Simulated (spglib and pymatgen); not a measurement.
Space group I4mm (No. 107); a = 4.176 Å, b = 4.176 Å, c = 9.784 Å, α = 90.00°, β = 90.00°, γ = 90.00°

```tsv
atom	site	symmetry	x	y	z
Y	2a	4mm	0.0000	0.0000	0.9983
Si	2a	4mm	0.0000	0.0000	0.4143
Si	4b	2mm.	0.0000	0.5000	0.2647
Ir	2a	4mm	0.0000	0.0000	0.6520
```

Q: Decompose the zone-centre vibrations into irreducible representations and say which are IR or Raman active.

A: Point group 4mm, 5 atoms in the primitive cell, 15 modes. Γ = 4A1 + B1 + 5E. Acoustic: A1 + E. IR active: 3A1 + 4E. Raman active: 3A1 + B1 + 4E. Silent: none. (Labels as in phonopy's character tables, standard setting.)

Coordinates from mp-1068587 of the Materials Project (computed, not measured). Analysis: spglib and pymatgen, 0.01 Å.
